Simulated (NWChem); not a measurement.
A series in which one site is exchanged, each optimised at B3LYP/6-31G* with NWChem, gas phase unless a solvent is named. Pople sets run with spherical d functions. This build's default masses of Se (78.918 u) and Br (79.917 u) are each other's, which moves their modes by up to 0.6 %.

A: C#CC(Cl)=C=CF (C$_{5}$H$_{2}$ClF; site = F)
B: C#CC(Cl)=C=CCl (C$_{5}$H$_{2}$Cl$_{2}$; site = Cl)
C: C#CC(Cl)=C=CBr (C₅H₂BrCl; site = Br)
D: ClC(=C=C)C#C (C5H3Cl; site = H)

Values for A:

```
Quantity                                                        Value
--------------------------------------------------------------  -----
orbital gap (eV), B3LYP/6-31G*                                   5.50
lowest singlet excitation, CAM-B3LYP/def2-SVPD, TDA (eV)         4.73
SMD solvation free energy in n-hexane, B3LYP/6-31G* (kcal/mol)   -3.4
```

Task: How do these values change for the other members?

Result: 
```tsv
change from A	B	C	D
orbital gap (eV), B3LYP/6-31G*	-0.20	-0.48	-0.08
lowest singlet excitation, CAM-B3LYP/def2-SVPD, TDA (eV)	-0.16	-0.31	-0.36
SMD solvation free energy in n-hexane, B3LYP/6-31G* (kcal/mol)	-1.3	-2.0	-0.5
```
